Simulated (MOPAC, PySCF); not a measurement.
Precursor series W Cl-CH3. Isolated molecules, 0 K electronic values unless said otherwise. One relaxed conformer stands for each flexible species; it need not be the lowest.

Quantity: redistribution energy (mixed species minus the weighted end members), in kJ/mol. Semi-empirical values (MOPAC) are differences of heats of formation.

Level 1: B3LYP/6-31G* (LANL2DZ on W) // PBE-D3(BJ)/def2-SVP (PySCF)
Level 2: PBE/6-31G* (LANL2DZ on W) // PBE-D3(BJ)/def2-SVP (PySCF)
Level 3: frozen-core MP2/6-31G* (LANL2DZ on W) // PBE-D3(BJ)/def2-SVP (PySCF)
Level 4: PM6 // PBE-D3(BJ)/def2-SVP (MOPAC)

```tsv
species	level 2	level 3	level 4
5 of 6 Cl replaced by CH3: [W(Cl)(CH3)5]	-34.58	-46.9	-4.11
4 of 6 Cl replaced by CH3: [W(Cl)2(CH3)4]	-38.33	-50.7	-35.79
3 of 6 Cl replaced by CH3: [W(Cl)3(CH3)3]	-38.66	-49.8	29.93
1 of 6 Cl replaced by CH3: [W(Cl)5(CH3)]	-1.72	-0.02	-9.87
2 of 6 Cl replaced by CH3: [W(Cl)4(CH3)2]	-24.51	-26.23	13.34
```

**Question.** What does level 1 give for each?

**Answer.** 
- 5 of 6 Cl replaced by CH3: [W(Cl)(CH3)5]: -44.0
- 4 of 6 Cl replaced by CH3: [W(Cl)2(CH3)4]: -55.5
- 3 of 6 Cl replaced by CH3: [W(Cl)3(CH3)3]: -56.1
- 1 of 6 Cl replaced by CH3: [W(Cl)5(CH3)]: -10.36
- 2 of 6 Cl replaced by CH3: [W(Cl)4(CH3)2]: -40.75
